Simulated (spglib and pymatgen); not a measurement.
```
KCaF3
1.0
    4.48173     0.00000     0.00000
    0.00000     4.48173     0.00000
    0.00000     0.00000     4.48173
K Ca F
1 1 3
Cartesian
  2.24086   2.24086   2.24086
  0.00000   0.00000   0.00000
  0.00000   2.24086   0.00000
  2.24086   0.00000   0.00000
  0.00000   0.00000   2.24086
```

Problem. Give the reciprocal lattice vectors (with 2π) and the volume of the Brillouin zone.

Solution. rows in 1/Å:
```
1.4020  0.0000  0.0000
0.0000  1.4020  0.0000
0.0000  0.0000  1.4020
```

Zone volume 2.756 Å⁻³.

Problem. How many irreducible k-points remain of a Γ-centred 6×6×6 mesh, with time reversal?

Solution. 20 of 216.

Structure: Materials Project mp-4950, relaxed with DFT. Analysis: spglib and pymatgen, 0.01 Å.
